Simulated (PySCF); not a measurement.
Gas-phase reaction: CH₂CHF + 2 CH₂F₂ + CH₃ ⇌ 5 CH₂F

Method: PySCF energies plus ideal-gas RRHO corrections (1 bar). † marks an energy on the PBE0/def2-TZVP geometry and frequencies; other levels use their own. MP2 and CCSD(T) freeze the core. 6-31G* has spherical d functions here. Open shells (unrestricted): CH₃ (multiplicity 2), CH₂F (multiplicity 2); the rest are closed-shell singlets. B3LYP is the form with VWN-RPA correlation. CH₂F: computed as isolated molecules; such fragments, hydroxides, amides, oligomers or adducts are transient or little studied in the gas. MP2 isn't extrapolated to the basis-set limit. CCSD(T) isn't extrapolated to the basis-set limit.

| level | ΔH°(298 K), kJ |
|---|---|
| B3LYP/6-31G* | (withheld) |
| CCSD(T)/def2-SVP† | (withheld) |
| CCSD(T)/def2-TZVPP† | (withheld) |
| HF/6-31G* | 554 |
| MP2/def2-SVP† | 756 |
| MP2/def2-TZVPP† | (withheld) |
| PBE/def2-SVP | 720 |
| ωB97M-V/def2-TZVP† | 740 |

Q: Some entries are withheld; supply them.

A: 
- B3LYP/6-31G*, ΔH°(298 K), kJ: 713
- CCSD(T)/def2-SVP†, ΔH°(298 K), kJ: 733
- CCSD(T)/def2-TZVPP†, ΔH°(298 K), kJ: 737
- MP2/def2-TZVPP†, ΔH°(298 K), kJ: 767
